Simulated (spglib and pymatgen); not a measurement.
A powder of Cs3Cr2Br9 is hexagonal.

Simulated powder pattern, Co Kα, λ = 1.79026 Å (kinematic, ideal powder, no thermal factors, no anomalous dispersion; the 18 strongest lines at most, above 1 %, up to 2θ = 90°):

```json
[
 {"2θ (°)": "16.50", "I/Imax (%)": "19"},
 {"2θ (°)": "27.16", "I/Imax (%)": "18"},
 {"2θ (°)": "31.42", "I/Imax (%)": "13"},
 {"2θ (°)": "31.95", "I/Imax (%)": "21"},
 {"2θ (°)": "32.67", "I/Imax (%)": "50"},
 {"2θ (°)": "33.35", "I/Imax (%)": "81"},
 {"2θ (°)": "35.57", "I/Imax (%)": "100"},
 {"2θ (°)": "38.50", "I/Imax (%)": "73"},
 {"2θ (°)": "42.00", "I/Imax (%)": "20"},
 {"2θ (°)": "50.38", "I/Imax (%)": "16"},
 {"2θ (°)": "50.74", "I/Imax (%)": "16"},
 {"2θ (°)": "55.13", "I/Imax (%)": "19"},
 {"2θ (°)": "56.03", "I/Imax (%)": "48"},
 {"2θ (°)": "60.19", "I/Imax (%)": "18"},
 {"2θ (°)": "65.57", "I/Imax (%)": "12"},
 {"2θ (°)": "66.38", "I/Imax (%)": "36"},
 {"2θ (°)": "68.15", "I/Imax (%)": "14"},
 {"2θ (°)": "70.04", "I/Imax (%)": "11"}
]
```

What lattice and cell parameters give these lines?

Centring P, a = b = 7.6233 Å, c = 19.0984 Å, α = β = 90.00°, γ = 120.00°. Lines: 16.50° (1 0 -1 1), 27.16° (1 1 -2 0), 31.42° (1 0 -1 5), 31.95° (2 0 -2 1), 32.67° (0006), 33.35° (2 0 -2 2), 35.57° (2 0 -2 3), 38.50° (2 0 -2 4), 42.00° (2 0 -2 5), 50.38° (2 0 -2 7), 50.74° (2 1 -3 5), 55.13° (2 0 -2 8), 56.03° (2 2 -4 0), 60.19° (2 0 -2 9), 65.57° (2 0 -2 10), 66.38° (2 2 -4 6), 68.15° (4 0 -4 3), 70.04° (4 0 -4 4). The structure behind the pattern has space group P6₃/mmc (No. 194); the lines alone need not fix it.

Coordinates from mp-23451 of the Materials Project (computed, not measured). Analysis: spglib and pymatgen, 0.01 Å.
